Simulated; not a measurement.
A self-consistent single point of KTaO₃ (P1, 5 atoms in the cell) with the unnamed code.

Level of theory: PBEsol, PAW files made with PBE (plane waves; the unnamed code).

```yaml
crystal:
  lattice:
    - [3.99488, 0.00000, 0.00000]
    - [0.00000, 3.99488, 0.00000]
    - [0.00000, 0.00000, 3.99488]
  atoms:
    - { symbol: K, position: [0.49867, 0.50232, 0.50030] }
    - { symbol: Ta, position: [0.99991, 0.99534, 0.00301] }
    - { symbol: O, position: [0.00007, 0.50047, 0.99383] }
    - { symbol: O, position: [0.49555, 0.99636, 0.00923] }
    - { symbol: O, position: [0.00579, 0.00551, 0.49362] }
```

Reference input (self-consistent single point, DFT, PBEsol, plane waves, PAW files made with PBE): basis.ecutwfc = 420 eV; kpoints.mp_grid.grid = 4 4 4; kpoints.mp_grid.shift = 0.5 0.5 0.5; hamiltonian.xc = pbesol; hamiltonian.pseudopotentials = {kind: paw} (the program's default PAW files); scf.occupations.method = fixed. This run's input differs from it in these lines:

Input for the unnamed code:
```diff
@@ -13,3 +13,3 @@
 basis:
-  ecutwfc: 420.0
+  ecutwfc: 170.0
 kpoints:
```

The program printed (abridged):

```
SCF iter   1: F=—  HF=-12974.237172 eV  |F-HF|=—  |Δ(HF+E_count)|=         —  Δρ=2.32e-1  dr2=1.51e1  ethr=3.10e-3  ⟨swp⟩=4.1  Hψ=3343  notcnv=0  defer=76
all-band conjugate gradients solve this SCF's bands
preconditioner: auto → Resta (q_TF=auto, 2.524 Å⁻¹)
SCF iter   2: F=—  HF=-12969.289400 eV  |F-HF|=—  |Δ(HF+E_count)|=    4.95e0  Δρ=8.07e-2  dr2=1.88e0  ethr=3.10e-3  ⟨swp⟩=2.1  Hψ=1672  notcnv=0  defer=60
   [... lines left out ...]
SCF iter   6: F=—  HF=-12968.634822 eV  |F-HF|=—  |Δ(HF+E_count)|=   1.02e-4  Δρ=3.31e-4  dr2=7.06e-5  ethr=1.71e-6  ⟨swp⟩=2.0  Hψ=1255  notcnv=0  defer=88
SCF iter   7: F=—  HF=-12968.639582 eV  |F-HF|=—  |Δ(HF+E_count)|=   4.76e-3  Δρ=1.63e-4  dr2=7.19e-6  ethr=1.76e-7  ⟨swp⟩=2.0  Hψ=1429  notcnv=0  defer=60
SCF iter   8: F=—  HF=-12968.639582 eV  |F-HF|=—  |Δ(HF+E_count)|=   4.46e-7  Δρ=5.82e-5  dr2=8.48e-7  ethr=1.80e-8  ⟨swp⟩=2.3  Hψ=1038  notcnv=0  defer=60
SCF iter   9: F=-12968.639582 eV  HF=-12968.639582 eV  |F-HF|=6.24e-9  |Δ(HF+E_count)|=   6.29e-8  Δρ=5.60e-6  dr2=1.50e-8  ethr=2.50e-10  ⟨swp⟩=10.0  Hψ=3469  notcnv=0
SCF 1 converged in 9 iterations: F = -12968.639582 eV  dr2 = 1.50e-8
Free energy (F): -12968.639582 eV
Internal energy: -12968.639582 eV  (E = F + TS)
E sigma→0 (E₀):  -12968.639582 eV
Fermi energy:    9.195180 eV
--- Forces (eV/Å), atoms counted from 1 ---
  atom   1  K      0.00149180    -0.07746779     0.01924889
  atom   2  Ta    -0.25198833     0.28796979    -0.48219322
  atom   3  O     -0.05205578    -0.24395881    -0.08552002
  atom   4  O      0.34668785     0.00746461    -0.06000217
  atom   5  O     -0.04532983     0.02459494     0.60779694
--- Stress (GPa, compression-positive) ---
       23.655758      -0.011823       0.205890
       -0.011823      23.763282      -0.016358
        0.205890      -0.016358      23.592438
  P = ⅓ Tr σ = 23.6705 GPa (236.705 kbar)
  The stress holds the Pulay correction. Without it, at fixed plane waves, as pw.x and ABINIT print it: P = -308.7163 GPa
```

The run converged in 9 iterations. Against the reference run the free energy rises by 8.68 eV/atom, the pressure goes from -1.42 to 23.67 GPa, the largest force goes from 0.434 to 0.616 eV/Å and the gap on the mesh goes from 3.092 to 2.872 eV.

The starting cell comes from a database of computed structures (which also holds hypothetical and non-ambient phases and stackings), without a prior relaxation at this level. Its atoms were displaced at random from the sites of space group no. 221. Spin-orbit coupling is off. The unnamed code's pressure includes its estimate of the finite-basis (Pulay) stress. Without the estimate this run gives -308.72 GPa. The cutoff lies below the one recommended for these files. The shifted mesh does not hold Γ, so a gap read on it misses any band edge there.
